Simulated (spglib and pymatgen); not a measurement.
## BaBe₂(PO₄)₂ in P-3m1

```cif
data_BaBe2O8P2
_chemical_formula_sum 'Ba1 Be2 P2 O8'
_space_group_name_H-M_alt 'P-3m1'
_space_group_IT_number 164
_space_group_name_Hall '-P 3 2"'
_cell_length_a 5.10920
_cell_length_b 5.10920
_cell_length_c 7.50024
_cell_angle_alpha 90.000
_cell_angle_beta 90.000
_cell_angle_gamma 120.000
loop_
_atom_site_label
_atom_site_type_symbol
_atom_site_symmetry_multiplicity
_atom_site_Wyckoff_symbol
_atom_site_fract_x
_atom_site_fract_y
_atom_site_fract_z
_atom_site_occupancy
Ba1 Ba 1 a 0.00000 0.00000 0.00000 1
Be1 Be 2 d 0.66667 0.33333 0.29752 1
P1 P 2 d 0.33333 0.66667 0.29203 1
O1 O 2 d 0.33333 0.66667 0.49238 1
O2 O 6 i 0.00840 0.50420 0.21160 1
```

**Question.** Decompose the zone-centre vibrations into irreducible representations and say which are IR or Raman active.

**Answer.** Point group -3m, 13 atoms in the primitive cell, 39 modes. Γ = 5A1g + A2g + 6Eg + A1u + 6A2u + 7Eu. Acoustic: A2u + Eu. IR active: 5A2u + 6Eu. Raman active: 5A1g + 6Eg. Silent: A2g + A1u. (Labels as in phonopy's character tables, standard setting.)…

**Question.** State what symmetry allows for the dielectric, piezoelectric and elastic tensors.

**Answer.** 
```
Property                                                                                               Value
------------------------  ----------------------------------------------------------------------------------
Point group                                                                                              -3m
Centre of inversion                                                                                      yes
Chiral (Sohncke) group                                                                                    no
Spontaneous polarisation                                                                           forbidden
Dielectric tensor                                                      2 independent; non-zero ε11, ε22, ε33
Piezoelectric tensor                                                                                all zero
Elastic tensor            6 independent; non-zero C11, C12, C13, C14, C22, C23, C24, C33, C44, C55, C56, C66
```

(Cartesian frame: a along x, b in the xy plane; Voigt indices.)

Coordinates from mp-1227988 of the Materials Project (computed, not measured). Worked out with spglib and pymatgen to 0.01 Å.
